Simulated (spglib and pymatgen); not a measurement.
# YSF in P6₃/mmc

Space group P6₃/mmc (No. 194); a = b = 4.0318 Å, c = 16.7198 Å, α = β = 90.00°, γ = 120.00°

```csv
atom,site,symmetry,x,y,z
Y,2c,-6m2,0.3333,0.6667,0.2500
Y,2a,-3m.,0.0000,0.0000,0.0000
S,4f,3m.,0.3333,0.6667,0.0861
F,2d,-6m2,0.6667,0.3333,0.2500
F,2b,-6m2,0.0000,0.0000,0.2500
```

All F atoms are moved by 0.15 Å along [111], the rest is kept.

Q: What space group results, and how do the sites split?

A: Monoclinic, point group m (order 2, from 24), Pearson symbol mS24. Geometry alone; nothing is said of energy. Sites in one of the equivalent settings:

Space group Cc (No. 9); a = 4.0318 Å, b = 6.9833 Å, c = 16.7198 Å, α = 90.00°, β = 90.00°, γ = 90.00°

```json
[
 {"atom": "Y", "site": "4a", "symmetry": "1", "x": "0.0000", "y": "0.6667", "z": "0.2500"},
 {"atom": "Y", "site": "4a", "symmetry": "1", "x": "0.0000", "y": "0.0000", "z": "0.0000"},
 {"atom": "S", "site": "4a", "symmetry": "1", "x": "0.0000", "y": "0.6667", "z": "0.0861"},
 {"atom": "S", "site": "4a", "symmetry": "1", "x": "0.0000", "y": "0.6667", "z": "0.4139"},
 {"atom": "F", "site": "4a", "symmetry": "1", "x": "0.0087", "y": "0.3333", "z": "0.2587"},
 {"atom": "F", "site": "4a", "symmetry": "1", "x": "0.0087", "y": "0.0000", "z": "0.2587"}
]
```

Structure: Materials Project mp-3632, relaxed with DFT. Worked out with spglib and pymatgen to 0.01 Å.
